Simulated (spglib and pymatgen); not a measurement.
A powder of YTiGe is tetragonal.

Simulated powder pattern, Cu Kα, λ = 1.54184 Å (kinematic, ideal powder, no thermal factors, no anomalous dispersion; the 18 strongest lines at most, above 1 %, up to 2θ = 90°):

| 2θ (°) | I/Imax (%) |
|---|---|
| 23.07 | 13 |
| 28.10 | 17 |
| 31.33 | 57 |
| 33.46 | 65 |
| 34.91 | 24 |
| 36.66 | 79 |
| 39.26 | 100 |
| 44.89 | 67 |
| 58.09 | 20 |
| 58.51 | 28 |
| 59.29 | 38 |
| 65.36 | 21 |
| 71.19 | 11 |
| 74.27 | 9.9 |
| 75.46 | 11 |
| 76.66 | 25 |
| 78.98 | 24 |
| 88.23 | 12 |

### Question
Assign Miller indices and find the cell.

### Answer
Centring I, a = b = 4.038 Å, c = 15.422 Å, α = β = γ = 90.00°. Lines: 23.07° (004), 28.10° (103), 31.33° (110), 33.46° (112), 34.91° (006), 36.66° (105), 39.26° (114), 44.89° (200), 58.09° (206), 58.51° (109), 59.29° (215), 65.36° (220), 71.19° (1 0 11), 74.27° (310), 75.46° (312), 76.66° (219), 78.98° (314), 88.23° (2 1 11). The structure behind the pattern has space group I4/mmm (No. 139); the lines alone need not fix it.

The structure is the DFT-relaxed one (GGA, GGA+U or r2SCAN) of Materials Project entry mp-10455. Worked out with spglib and pymatgen to 0.01 Å.
